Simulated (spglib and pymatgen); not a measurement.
```cif
data_Ge8Ho12Ni4
_chemical_formula_sum 'Ho12 Ni4 Ge8'
_space_group_name_H-M_alt 'Pnma'
_space_group_IT_number 62
_space_group_name_Hall '-P 2ac 2n'
_cell_length_a 11.32724
_cell_length_b 4.14682
_cell_length_c 11.24057
_cell_angle_alpha 90.000
_cell_angle_beta 90.000
_cell_angle_gamma 90.000
loop_
_atom_site_label
_atom_site_type_symbol
_atom_site_symmetry_multiplicity
_atom_site_Wyckoff_symbol
_atom_site_fract_x
_atom_site_fract_y
_atom_site_fract_z
_atom_site_occupancy
Ho1 Ho 4 c 0.37878 0.25000 0.44185 1
Ho2 Ho 4 c 0.05594 0.25000 0.37138 1
Ho3 Ho 4 c 0.21869 0.25000 0.69816 1
Ni1 Ni 4 c 0.12923 0.25000 0.13081 1
Ge1 Ge 4 c 0.01812 0.75000 0.18509 1
Ge2 Ge 4 c 0.30994 0.25000 0.00416 1
```

**Question.** Do the factor-group analysis of the Γ-point phonons.

**Answer.** Point group mmm, 24 atoms in the primitive cell, 72 modes. Γ = 12Ag + 6B1g + 12B2g + 6B3g + 6Au + 12B1u + 6B2u + 12B3u. Acoustic: B1u + B2u + B3u. IR active: 11B1u + 5B2u + 11B3u. Raman active: 12Ag + 6B1g + 12B2g + 6B3g. Silent: 6Au. (Labels as in phonopy's character tables, standard setting.)

**Question.** Which tensor components does the point group allow?

**Answer.** 
- Point group = mmm
- Centre of inversion = yes
- Chiral (Sohncke) group = no
- Spontaneous polarisation = forbidden
- Dielectric tensor = 3 independent; non-zero ε11, ε22, ε33
- Piezoelectric tensor = all zero
- Elastic tensor = 9 independent; non-zero C11, C12, C13, C22, C23, C33, C44, C55, C66

(Cartesian frame: a along x, b in the xy plane; Voigt indices.)

Coordinates from mp-1190282 of the Materials Project (computed, not measured). (spglib and pymatgen; tolerance 0.01 Å.)
